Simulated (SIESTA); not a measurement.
SIESTA 5.4.2, DFT, PBE, numerical atomic orbitals DZP, PseudoDojo PBE standard norm-conserving (rewritten from UPF to PSML): Ge, long cell, atoms displaced (from the phase in space group 227, mp-32) (Ge16), 16 atoms. Basis and mesh were picked for this test and aren't claimed converged.

| Item | Result |
|---|---|
| cell | 4.01, 4.01, 32.10 Å; 60, 60, 60° |
| distance to the nearest atom | 2.38 to 2.45 Å |
| task | scf |
| k mesh | 6×6×1 |
| PAO.BasisSize | DZP |
| PAO.EnergyShift | 0.01 Ry |
| MeshCutoff | 300 Ry |
| ElectronicTemperature | 300 K |
| MaxSCFIterations | 200 |
| SCF.DM.Tolerance | 0.0001 |
| Diag.ParallelOverK | true |
| SolutionMethod | diagon (default) |
| Diag.Algorithm | Divide-and-Conquer (default) |
| SCF.H.Tolerance | 0.001 eV (default) |
| SCF.Mixer.Variant | stable (default) |
| k-points | 22 |
| basis orbitals | 288 |
| electrons | 224 |
| real-space mesh | 36×36×288 |

One run each.

All on 2 ranks. Base settings, kept where nothing else is said: SCF.Mixer.Method = Pulay, SCF.Mixer.Weight = 0.25, SCF.Mixer.History = 6, SCF.Mix = Hamiltonian (default), SCF.Mixer.Restart = 0 (default), SCF.Mix.First = true (default). The settings tried:
- SCF.Mix = density
- SCF.Mixer.Weight = 0.01
- SCF.Mixer.Weight = 0.15
- SCF.Mixer.Weight = 0.5
- SCF.Mixer.History = 10
- SCF.Mixer.History = 2
- the base settings
- SCF.Mixer.Method = Broyden, SCF.Mix = density
- SCF.Mixer.History = 3
- SCF.Mixer.Weight = 0.8
- SCF.Mixer.Method = Broyden
- SCF.Mix.First = false
- SCF.Mixer.Restart = 15
- SCF.Mixer.Method = linear

Question: Which settings need the fewest SCF iterations, which the most, and do any fail to converge?

Answer: Fewest SCF iterations, with those close behind: SCF.Mixer.History = 10 (12); SCF.Mixer.Weight = 0.15 (15). Most among those that reach the base run's result: SCF.Mixer.Method = Broyden, SCF.Mix = density (79). No convergence: SCF.Mixer.Method = linear (not converged within MaxSCFIterations = 200); SCF.Mixer.History = 2 (not converged within MaxSCFIterations = 200).

| setting | SCF iterations | end |
|---|---|---|
| SCF.Mixer.History = 10 | 12 | converged |
| SCF.Mixer.Weight = 0.15 | 15 | converged |
| SCF.Mixer.Weight = 0.5 | 17 | converged |
| the base settings | 18 | converged |
| SCF.Mixer.Restart = 15 | 18 | converged |
| SCF.Mix.First = false | 18 | converged |
| SCF.Mixer.Method = Broyden | 20 | converged |
| SCF.Mixer.Weight = 0.8 | 23 | converged |
| SCF.Mixer.Weight = 0.01 | 27 | converged |
| SCF.Mixer.History = 3 | 35 | converged |
| SCF.Mix = density | 52 | converged |
| SCF.Mixer.Method = Broyden, SCF.Mix = density | 79 | converged |
| SCF.Mixer.Method = linear | 200 | not converged |
| SCF.Mixer.History = 2 | 200 | not converged |
